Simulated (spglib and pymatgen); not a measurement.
MnF3 in C2/c

Space group C2/c (No. 15); a = 9.1639 Å, b = 5.4898 Å, c = 5.4680 Å, α = γ = 90.00°, β = 124.02°

| atom | site | symmetry | x | y | z |
|---|---|---|---|---|---|
| Mn | 4c | -1 | 0.2500 | 0.2500 | 0.0000 |
| F | 4e | 2 | 0.0000 | 0.6743 | 0.2500 |
| F | 8f | 1 | 0.2115 | 0.0509 | 0.2346 |

**Question.** Describe the stacking of atomic layers parallel to (110) and the surface mesh of an ideal cut.

**Answer.** Surface mesh 5.341 Å × 5.468 Å, angle 118.7°, area 25.62 Å². The stacking repeats (up to a lateral shift) every 4.449 Å. Layers (atoms within 0.1 Å grouped), per mesh:

| layer | height (Å) | atoms | gap to next (Å) |
|---|---|---|---|
| 1 | 0.00 | F | 0.28 |
| 2 | 0.28 | F | 0.45 |
| 3 | 0.73 | F | 0.71 |
| 4 | 1.45 | Mn | 0.71 |
| 5 | 2.16 | F | 0.45 |
| 6 | 2.62 | F | 0.28 |
| 7 | 2.90 | F | 0.78 |
| 8 | 3.67 | Mn | 0.78 |

Structure: Materials Project mp-556560, relaxed with DFT. Analysis: spglib and pymatgen, 0.01 Å.
